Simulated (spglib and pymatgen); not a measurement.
VOF in P4₁2₁2

```cif
data_F4O4V4
_chemical_formula_sum 'V4 O4 F4'
_space_group_name_H-M_alt 'P41212'
_space_group_IT_number 92
_space_group_name_Hall 'P 4abw 2nw'
_cell_length_a 4.63199
_cell_length_b 4.63199
_cell_length_c 6.12654
_cell_angle_alpha 90.000
_cell_angle_beta 90.000
_cell_angle_gamma 90.000
loop_
_atom_site_label
_atom_site_type_symbol
_atom_site_symmetry_multiplicity
_atom_site_Wyckoff_symbol
_atom_site_fract_x
_atom_site_fract_y
_atom_site_fract_z
_atom_site_occupancy
V1 V 4 a 0.47025 0.47025 0.00000 1
O1 O 4 a 0.18270 0.18270 0.00000 1
F1 F 4 a 0.20912 0.20912 0.50000 1
```

Q: What layers does a cut along (110) meet, and what is the surface unit cell?

A: Surface mesh 6.127 Å × 6.551 Å, angle 90.0°, area 40.13 Å². The stacking repeats (up to a lateral shift) every 3.275 Å. Layers (atoms within 0.1 Å grouped), per mesh:

```
layer  height (Å)     atoms  gap to next (Å)
-----  ----------  --------  ---------------
1            0.00         O             0.17
2            0.17         F             0.54
3            0.71         F             0.17
4            0.88         O             1.00
5            1.88         V             0.19
6            2.08  F2 O2 V2             0.19
7            2.27         V             1.00
```

Structure: Materials Project mp-754589, relaxed with DFT. Analysis: spglib and pymatgen, 0.01 Å.
